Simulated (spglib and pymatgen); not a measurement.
A powder of TaCu3Se3S is trigonal.

Simulated powder pattern, Cu Kα, λ = 1.54184 Å (kinematic, ideal powder, no thermal factors, no anomalous dispersion; the 18 strongest lines at most, above 1 %, up to 2θ = 90°):

```json
[
 {"2θ (°)": "15.64", "I/Imax (%)": "100"},
 {"2θ (°)": "22.07", "I/Imax (%)": "17"},
 {"2θ (°)": "26.97", "I/Imax (%)": "12"},
 {"2θ (°)": "27.36", "I/Imax (%)": "31"},
 {"2θ (°)": "35.27", "I/Imax (%)": "26"},
 {"2θ (°)": "35.58", "I/Imax (%)": "31"},
 {"2θ (°)": "39.01", "I/Imax (%)": "8.6"},
 {"2θ (°)": "45.02", "I/Imax (%)": "47"},
 {"2θ (°)": "45.52", "I/Imax (%)": "46"},
 {"2θ (°)": "47.71", "I/Imax (%)": "7.3"},
 {"2θ (°)": "48.18", "I/Imax (%)": "11"},
 {"2θ (°)": "48.42", "I/Imax (%)": "12"},
 {"2θ (°)": "53.71", "I/Imax (%)": "10"},
 {"2θ (°)": "65.95", "I/Imax (%)": "14"},
 {"2θ (°)": "68.44", "I/Imax (%)": "7.5"},
 {"2θ (°)": "82.72", "I/Imax (%)": "7.4"},
 {"2θ (°)": "83.78", "I/Imax (%)": "15"},
 {"2θ (°)": "84.14", "I/Imax (%)": "7.4"}
]
```

Q: Index the lines and give the lattice centring and cell parameters.

A: Centring R, a = 7.972 Å, b = 7.972 Å, c = 9.917 Å, α = 90.00°, β = 90.00°, γ = 120.00°. Lines: 15.64° (1 0 -1 1), 22.07° (0 1 -1 2), 26.97° (0003), 27.36° (0 2 -2 1), 35.27° (1 1 -2 3), 35.58° (2 1 -3 1), 39.01° (1 2 -3 2), 45.02° (0 2 -2 4), 45.52° (2 2 -4 0), 47.71° (0 1 -1 5), 48.18° (3 0 -3 3)+(0 3 -3 3), 48.42° (1 3 -4 1), 53.71° (2 2 -4 3), 65.95° (4 0 -4 4), 68.44° (1 4 -5 3)+(4 1 -5 3), 82.72° (2 0 -2 8), 83.78° (2 4 -6 4), 84.14° (6 0 -6 0). The structure behind the pattern has space group R3m, hexagonal axes (No. 160); the lines alone need not fix it.

Structure: Materials Project mp-1217996, relaxed with DFT. (spglib and pymatgen; tolerance 0.01 Å.)
